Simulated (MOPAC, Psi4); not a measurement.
Approach curve of the dimer BCl3 ··· Na+ (SMILES ClB(Cl)Cl and [Na+]) (charge +1), singlet. Monomers: optimised at B3LYP-D3(BJ) (def2-TZVP), held rigid. Orientation: lowest of the rigid-body minima from ten starts at GFN2-xTB (searched outside a hard wall at short contacts). R is the distance of the centres of mass, along which the second monomer moves. The shortest distances reach bonding range, where SAPT0 and rigid monomers are unreliable.

Levels: PM6, restricted, heats of formation (MOPAC); SAPT0/jun-cc-pVDZ, all electrons correlated (Psi4).

Interaction energies in kJ/mol:

```csv
R / Å,PM6
2.82,37.74
3.04,-6.27
3.27,-34.45
3.41,-43.68
3.77,-48.45
4.00,-43.36
4.52,-26.21
5.20,-10.82
6.27,-3.31
7.56,-1.60
```

**Question.** Predict the corresponding SAPT0/jun-cc-pVDZ column.

**Answer.** 2.82: 2.25; 3.04: -26.33; 3.27: -37.63; 3.41: -39.28; 3.77: -35.30; 4.00: -30.52; 4.52: -20.31; 5.20: -11.68; 6.27: -5.52; 7.56: -2.71 (kJ/mol).
